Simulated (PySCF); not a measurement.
Constitutional and geometric isomers with formula H6O2Si3. Isolated molecules, 0 K electronic values unless said otherwise. One relaxed conformer stands for each flexible species; it need not be the lowest. Strings in code marks are SMILES.

The numbers are results of PBE-D3(BJ)/def2-TZVP // B3LYP-D3(BJ)/def2-TZVP in PySCF 2.14.0, not measurements. Delta-SCF ions had no search for a lower state. Excitations are Tamm–Dancoff values on a coarser integration grid. The basis has no diffuse functions, so Rydberg states are missing or too high.

```
species                                                                         vertical ionisation energy (Delta-SCF) (eV)  brightest of the four lowest singlets (TDA) (eV)  S1 excitation (TDA) (eV)  S1 oscillator strength
------------------------------------------------------------------------------  -------------------------------------------  ------------------------------------------------  ------------------------  ----------------------
`[Si](=O)([SiH2][SiH3])O` (Si–Si–O–H torsion -178°, O–Si–Si–Si torsion -108°)                                             –                                              5.42                      4.23                   0.014
`O[SiH]1[SiH2]O[SiH2]1` (H–O–Si–Si torsion 44°)                                                                        8.66                                              4.75                      4.19                   0.010
`[SiH2]1[Si@@H](O1)[SiH2]O` (H–O–Si–Si torsion 178°, O–Si–Si–Si torsion -139°)                                         8.59                                              5.21                       ___                     ___
`[Si@@H]1(O)O[SiH2][SiH2]1` (H–O–Si–Si torsion 179°)                                                                    ___                                              5.39                      5.03                   0.005
```

Task: Some entries are withheld; supply them.

Result: 
- `[SiH2]1[Si@@H](O1)[SiH2]O` (H–O–Si–Si torsion 178°, O–Si–Si–Si torsion -139°), S1 excitation (TDA) (eV): 4.40
- `[SiH2]1[Si@@H](O1)[SiH2]O` (H–O–Si–Si torsion 178°, O–Si–Si–Si torsion -139°), S1 oscillator strength: 0.097
- `[Si@@H]1(O)O[SiH2][SiH2]1` (H–O–Si–Si torsion 179°), vertical ionisation energy (Delta-SCF) (eV): 9.00
